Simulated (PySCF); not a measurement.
Gas-phase reaction: 3 AlBr + 6 F ⇌ AlBr3 + 2 AlF3

Method: PySCF energies plus ideal-gas RRHO corrections (1 bar). Table values come from the NASA 1993 polynomials. After a fit of one offset per element over all species, the range-separated, M06-2X, PBE0/def2-QZVP and CCSD(T)/def2-TZVPP enthalpies, where run, lie to one side of the table for AlBr (-34 kJ/mol), AlBr3 (-15 kJ/mol): a fault of the table's entry, another state or a shared error of the levels is possible; this was not checked at source. † marks an energy on the PBE0/def2-TZVP geometry and frequencies; other levels use their own. MP2 and CCSD(T) freeze the core. 6-31G* has spherical d functions here. Open shells (unrestricted): F (multiplicity 2); the rest are closed-shell singlets. Spin-orbit splitting is ignored; it lowers the true energy and changes the entropy of F. B3LYP is the form with VWN-RPA correlation. Br: all electrons, no relativistic terms. MP2 isn't extrapolated to the basis-set limit. CCSD(T) isn't extrapolated to the basis-set limit. The table's entry may be an old estimate for AlBr, AlBr3, AlF3 (not checked at source).

```
level                ΔH°(298 K), kJ
-------------------  --------------
table                       -3353.1
B3LYP/6-31G*                    [?]
CCSD(T)/def2-TZVPP†         -3229.1
M06-2X/def2-TZVP†               [?]
MP2/def2-SVP†                   [?]
PBE/def2-SVP                -3280.6
PBE0/def2-TZVP                  [?]
ωB97M-V/def2-TZVP†          -3238.6
```

Problem. Some entries are withheld; supply them.

Solution. 
- B3LYP/6-31G*, ΔH°(298 K), kJ: -3157.3
- M06-2X/def2-TZVP†, ΔH°(298 K), kJ: -3255.8
- MP2/def2-SVP†, ΔH°(298 K), kJ: -3288.6
- PBE0/def2-TZVP, ΔH°(298 K), kJ: -3191.9
